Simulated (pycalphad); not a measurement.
Computed with pycalphad from the COST 507 light-alloy database (1999), at 1 atm. The database dates from 1999; later assessments differ in places, in temperatures and in the compounds included. Amounts are mole fractions of atoms.

**Question.** Give the equilibrium state of Mn-0.39Al (at.%) at 970 K.

**Answer.** CBCC_A12, fraction 0.582, with 0.28 Al at.%; CUB_A13, fraction 0.418, with 0.55 Al at.%.

CBCC_A12 is α-Mn; CUB_A13 is β-Mn.
